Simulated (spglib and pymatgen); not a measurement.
```
Dy2AlCo2
1.0
   -2.00496     2.70630     4.15177
    2.00496    -2.70630     4.15177
    2.00496     2.70630    -4.15177
Dy Al Co
2 1 2
Cartesian
  2.00496   0.00000   2.44946
  0.00000   2.70630   1.70231
  0.00000   0.00000   0.00000
  2.00496   1.51694   0.00000
  0.00000   1.18937   4.15177
```

Problem. Give the reciprocal lattice vectors (with 2π) and the volume of the Brillouin zone.

Solution. rows in 1/Å:
```
0.0000  1.1608  0.7567
1.5669  0.0000  0.7567
1.5669  1.1608  0.0000
```

Zone volume 2.753 Å⁻³.

Problem. How many irreducible k-points remain of a Γ-centred 7×7×7 mesh, with time reversal?

Solution. 64 of 343.

Problem. Which high-symmetry points and path would a band plot use?

Solution. This is not unique; one that fits is the path of Hinuma et al. (seekpath, lattice type oI1): Γ–X, X–F_2, Σ_0–Γ, Γ–Y_0, U_0–X, Γ–R, R–W, W–S, S–Γ, Γ–T, T–W.

| point | k1 | k2 | k3 |
|---|---|---|---|
| Γ | 0.0000 | 0.0000 | 0.0000 |
| X | 0.5000 | 0.5000 | -0.5000 |
| F_2 | 0.3083 | 0.6917 | -0.3083 |
| Σ_0 | -0.3083 | 0.3083 | 0.3083 |
| Y_0 | 0.3562 | -0.3562 | 0.3562 |
| U_0 | 0.6438 | 0.3562 | -0.3562 |
| R | 0.0000 | 0.5000 | 0.0000 |
| W | 0.2500 | 0.2500 | 0.2500 |
| S | 0.5000 | 0.0000 | 0.0000 |
| T | 0.0000 | 0.0000 | 0.5000 |

The structure is the DFT-relaxed one (GGA, GGA+U or r2SCAN) of Materials Project entry mp-13431. By spglib and pymatgen, symprec 0.01 Å.
